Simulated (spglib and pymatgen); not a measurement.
# SnHg2(SBr)2 in P2₁/c

Space group P2₁/c (No. 14); a = 9.608 Å, b = 8.241 Å, c = 12.903 Å, α = γ = 90.00°, β = 123.58°

| atom | site | symmetry | x | y | z |
|---|---|---|---|---|---|
| Sn | 4e | 1 | 0.8572 | 0.0848 | 0.0748 |
| Hg | 4e | 1 | 0.2453 | 0.4472 | 0.1162 |
| Hg | 4e | 1 | 0.4133 | 0.1834 | 0.3761 |
| S | 4e | 1 | 0.1527 | 0.3173 | 0.2344 |
| S | 4e | 1 | 0.6952 | 0.4134 | 0.0183 |
| Br | 4e | 1 | 0.4323 | 0.1011 | 0.1133 |
| Br | 4e | 1 | 0.0974 | 0.8260 | 0.1173 |

### Question
Do the factor-group analysis of the Γ-point phonons.

### Answer
Point group 2/m, 28 atoms in the primitive cell, 84 modes. Γ = 21Ag + 21Bg + 21Au + 21Bu. Acoustic: Au + 2Bu. IR active: 20Au + 19Bu. Raman active: 21Ag + 21Bg. Silent: none. (Labels as in phonopy's character tables, standard setting.)

Structure: Materials Project mp-643460, relaxed with DFT. Worked out with spglib and pymatgen to 0.01 Å.
